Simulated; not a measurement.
C$_{5}$H$_{5}$Cl (SMILES C#C/C=C(/C)Cl), singlet, at a GFN2-xTB geometry; R2SCAN/def2-SVPD run with an electronic-structure code.

The input:
Input for the program:
```yaml
crystal:
  periodic: [false, false, false]
  atoms:
    - {symbol: C, position_ang: [2.83025690, -0.22386044, 0.03774592]}
    - {symbol: C, position_ang: [1.73216879, -0.30480107, -0.44226609]}
    - {symbol: C, position_ang: [0.44860856, -0.40202920, -1.01061036]}
    - {symbol: C, position_ang: [-0.68057466, -0.07901037, -0.37750199]}
    - {symbol: C, position_ang: [-2.04928245, -0.17247323, -0.95521760]}
    - {symbol: Cl, position_ang: [-0.62818810, 0.50533298, 1.25532826]}
    - {symbol: H, position_ang: [3.78876289, -0.15297075, 0.45740113]}
    - {symbol: H, position_ang: [0.40277917, -0.76522326, -2.02857101]}
    - {symbol: H, position_ang: [-2.66501095, -0.84222046, -0.35595568]}
    - {symbol: H, position_ang: [-2.52665496, 0.80675665, -0.95051644]}
    - {symbol: H, position_ang: [-2.00774127, -0.54395693, -1.97583767]}
basis:
  gaussian:
    orbitals: def2-SVPD
hamiltonian:
  xc: r2scan
```

Problem. Write the output that the program gives for this input, abridged.

Solution. 
```
Functional definition: r2SCAN
1441 factors; their error is unknown
mean field evaluation 1: about -17765.5581 eV, gradient 6.0e1 eV
mean field evaluation 2: about -17758.5716 eV, gradient 7.6e1 eV
mean field evaluation 4: about -17775.0781 eV, gradient 1.1e1 eV
mean field evaluation 8: about -17775.3694 eV, gradient 9.8e-2 eV
mean field evaluation 16: about -17775.2990 eV, gradient 6.9e-5 eV
mean field -17775.29903908 eV, -653.2301911557 hartree, gradient 2.3e-5 eV, S^2 0.000000; 0 other end points of the search recorded, 0 dependent functions left out
reference -17775.29905514 eV, -653.2301917460 hartree; 26, 26 occupied and 141, 141 virtual orbitals, 1441 factors
Total energy: -17775.29905514 eV, -653.2301917460 hartree
```
